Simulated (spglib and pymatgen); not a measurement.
```cif
data_Ag4Ho4Se8
_chemical_formula_sum 'Ho4 Ag4 Se8'
_space_group_name_H-M_alt 'I41md'
_space_group_IT_number 109
_space_group_name_Hall 'I 4bw -2'
_cell_length_a 5.60781
_cell_length_b 5.60781
_cell_length_c 12.30598
_cell_angle_alpha 90.000
_cell_angle_beta 90.000
_cell_angle_gamma 90.000
loop_
_atom_site_label
_atom_site_type_symbol
_atom_site_symmetry_multiplicity
_atom_site_Wyckoff_symbol
_atom_site_fract_x
_atom_site_fract_y
_atom_site_fract_z
_atom_site_occupancy
Ho1 Ho 4 a 0.00000 0.00000 0.50088 1
Ag1 Ag 4 a 0.00000 0.00000 0.04102 1
Se1 Se 4 a 0.00000 0.00000 0.73007 1
Se2 Se 4 a 0.00000 0.00000 0.26802 1
```

### Question
Compute the powder pattern for Cu Kα radiation (λ = 1.54184 Å).

### Answer
Simulated powder pattern, Cu Kα, λ = 1.54184 Å (kinematic, ideal powder, no thermal factors, no anomalous dispersion; the 30 strongest lines at most, above 1 %, up to 2θ = 90°):

```tsv
2θ (°)	d (Å)	I/Imax (%)	hkl
17.38	5.103	14	(101)
26.75	3.333	24	(112)
26.93	3.311	5.2	(103)
29.02	3.076	48	(004)
31.92	2.804	100	(200)
36.57	2.457	4.6	(211)
40.01	2.254	17	(105)
42.24	2.140	3.1	(213)
43.68	2.072	62	(204)
45.76	1.983	36	(220)
50.07	1.822	5.0	(116)
52.06	1.757	16	(215)
53.80	1.704	7.2	(312)
54.72	1.677	1.7	(107)
55.11	1.667	31	(224)
60.15	1.538	2.2	(008)
62.38	1.489	4.6	(305)
64.76	1.440	2.0	(217)
66.72	1.402	12	(400)
69.73	1.349	5.7	(208)
70.16	1.341	3.5	(316)
70.95	1.328	7.7	(109)
71.80	1.315	6.1	(325)
74.36	1.276	13	(404)
75.87	1.254	16	(420)
78.74	1.215	4.1	(228)
79.91	1.200	11	(219)
80.72	1.190	4.5	(415)
83.20	1.161	19	(424)
88.62	1.104	4.5	(309)
```

Coordinates from mp-1079429 of the Materials Project (computed, not measured). (spglib and pymatgen; tolerance 0.01 Å.)
